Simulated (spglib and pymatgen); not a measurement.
## CsTiAlO$_{4}$: a form to analyse

CsTiAlO4: orthorhombic, a = 5.8216 Å, b = 9.1620 Å, c = 10.1445 Å, α = 90.00°, β = 90.00°, γ = 90.00°.

Q: Compute d for (221) and (032) and their interplanar angle.

A: d(221) = 2.388 Å, d(032) = 2.616 Å, angle between normals 55.4°; both lie in the zone [1 -4 6].

Q: Give the spacings of the planes (111) and (3 -1 3) and the angle between them.

A: d(111) = 4.422 Å, d(3 -1 3) = 1.655 Å, angle between normals 39.3°; both lie in the zone [1 0 -1].

Q: Compute d for (3 -2 3) and (3 -1 3) and their interplanar angle.

A: d(3 -2 3) = 1.580 Å, d(3 -1 3) = 1.655 Å, angle between normals 9.8°; both lie in the zone [-1 0 1].

Coordinates from mp-1225829 of the Materials Project (computed, not measured). Analysis: spglib and pymatgen, 0.01 Å.
